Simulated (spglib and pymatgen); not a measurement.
**Y3Ir: a form to analyse**

Y3Ir: orthorhombic, a = 7.2614 Å, b = 9.2846 Å, c = 6.4582 Å, α = 90.00°, β = 90.00°, γ = 90.00°.

Compute d for (213) and (-1 2 -1) and their interplanar angle.

d(213) = 1.816 Å, d(-1 2 -1) = 3.346 Å, angle between normals 121.8°; both lie in the zone [-7 -1 5].

Give the spacings of the planes (-1 3 1) and (132) and the angle between them.

d(-1 3 1) = 2.605 Å, d(132) = 2.136 Å, angle between normals 42.1°; both lie in the zone [1 1 -2].

Compute d for (3 2 -2) and (3 -1 3) and their interplanar angle.

d(3 2 -2) = 1.787 Å, d(3 -1 3) = 1.585 Å, angle between normals 89.4°; both lie in the zone [4 -15 -9].

Structure: Materials Project mp-1207785, relaxed with DFT. Worked out with spglib and pymatgen to 0.01 Å.
